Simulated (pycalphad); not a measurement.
CALPHAD calculation (pycalphad, COST 507 light-alloy database (1999)), 1 atm. These are 1990s assessments: newer ones move some temperatures and phases. Amounts are mole fractions of atoms.

Task: Give the equilibrium state of Cr-4.337Zn (wt.%) at 700 K.

Result: 
```
T = 700.00 K, P = 101325 Pa, N = 1 mol of atoms
G = -21870 J/mol, H = 10454 J/mol, S = 46.18 J/(mol K)  (SER reference)
chemical potentials (J/mol): Cr -21394, Zn -35072
phase             fraction      x(Cr)      x(Zn)
BCC_A2              0.9626     1.0000    4.8e-05
CRZN13              0.0374     0.0714     0.9286
```

Task: Give the equilibrium state of Cr-4.337Zn (wt.%) at 850 K.

Result: bcc, fraction 0.965, with 0.01 Zn wt.%; liquid, fraction 0.035, with 99.38 Zn wt.%.

Database names, with the compositions (at.%) that they take in these runs: CRZN13: Zn 93 Cr 7. BCC_A2 is bcc.
